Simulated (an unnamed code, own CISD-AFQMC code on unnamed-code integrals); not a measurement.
HClSi, SMILES `[SiH]Cl` (excited triplet) (charge 0, multiplicity 3). This triplet is an excited state, 1.47 eV above the relaxed singlet at the level composite: frozen-core CCSD(T) with HF/cc-pV5Z and the correlation energy extrapolated as X^-3 from cc-pVQZ and cc-pV5Z, plus phaseless AFQMC minus CCSD(T) in cc-pVTZ // PBE0-D3(BJ)/def2-TZVP (unnamed code).

Cartesian coordinates (Å):
SMILES: Cl[SiH]
```xyz
3

Si    -0.2605     0.5944     0.0000
Cl     1.6299    -0.1917     0.0000
H     -1.3694    -0.4027     0.0000
```
Charge 0, spin multiplicity 3.

Frozen-core correlation energies in cc-pVTZ at a geometry from PBE0-D3(BJ)/def2-TZVP, on an HF energy of -749.01349 Ha (<S^2> = 2.01). Wave-function levels are from the unnamed code, the walk from an own CISD-AFQMC code on the unnamed code integrals (time step 0.005/Ha, trial state from CCSD amplitudes, largest double 0.03).

```tsv
level	correlation energy (mHa)
MP2	-266.7
CCSD	-296.8
CCSD(T)	-309.1
```

Question: What correlation energy does phaseless AFQMC give, and where does it lie among these levels?

Answer: -310.8 ± 0.2 mHa (one standard error). AFQMC minus each level: MP2 -44.1 mHa, CCSD -13.9 mHa, CCSD(T) -1.7 mHa.
